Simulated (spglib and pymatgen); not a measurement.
```
CELL_PARAMETERS angstrom
      8.48997     0.00000     0.00000
      0.00000     5.82243     0.00000
     -3.41897     0.00000     8.37648
ATOMIC_POSITIONS crystal
  Ba 0.79090 0.75000 0.90640
  Ba 0.20910 0.25000 0.09360
  Ba 0.19680 0.75000 0.71800
  Ba 0.80320 0.25000 0.28200
  Cu 0.50000 0.50000 0.50000
  Cu 0.50000 0.00000 0.50000
  P  0.50790 0.25000 0.81280
  P  0.49210 0.75000 0.18720
  P  0.94210 0.25000 0.69740
  P  0.05790 0.75000 0.30260
  O  0.49440 0.47520 0.70940
  O  0.50560 0.52480 0.29060
  O  0.50560 0.97520 0.29060
  O  0.49440 0.02480 0.70940
  O  0.68130 0.25000 0.95150
  O  0.31870 0.75000 0.04850
  O  0.35860 0.25000 0.86850
  O  0.64140 0.75000 0.13150
  O  0.98090 0.46630 0.80510
  O  0.01910 0.53370 0.19490
  O  0.01910 0.96630 0.19490
  O  0.98090 0.03370 0.80510
  O  0.75810 0.25000 0.56810
  O  0.24190 0.75000 0.43190
  O  0.05650 0.25000 0.59670
  O  0.94350 0.75000 0.40330
  O  0.63260 0.75000 0.56490
  O  0.36740 0.25000 0.43510
```

Problem. Convert this structure to an XYZ file.

Solution. 
```xyz
28
Lattice="8.4900 0.0000 0.0000 0.0000 5.8224 0.0000 -3.4190 0.0000 8.3765" Properties=species:S:1:pos:R:3 pbc="T T T"
Ba     3.6158     4.3668     7.5924
Ba     1.4552     1.4556     0.7840
Ba    -0.7840     4.3668     6.0143
Ba     5.8550     1.4556     2.3622
Cu     2.5355     2.9112     4.1882
Cu     2.5355     0.0000     4.1882
P      1.5331     1.4556     6.8084
P      3.5379     4.3668     1.5681
P      5.6140     1.4556     5.8418
P     -0.5430     4.3668     2.5347
O      1.7720     2.7668     5.9423
O      3.2990     3.0556     2.4342
O      3.2990     5.6780     2.4342
O      1.7720     0.1444     5.9423
O      2.5311     1.4556     7.9702
O      2.5399     4.3668     0.4063
O      0.0751     1.4556     7.2750
O      4.9959     4.3668     1.1015
O      5.5752     2.7150     6.7439
O     -0.5042     3.1074     1.6326
O     -0.5042     5.6262     1.6326
O      5.5752     0.1962     6.7439
O      4.4939     1.4556     4.7587
O      0.5771     4.3668     3.6178
O     -1.5604     1.4556     4.9982
O      6.6314     4.3668     3.3782
O      3.4394     4.3668     4.7319
O      1.6316     1.4556     3.6446
```

Coordinates from mp-1192522 of the Materials Project (computed, not measured). Analysis: spglib and pymatgen, 0.01 Å.
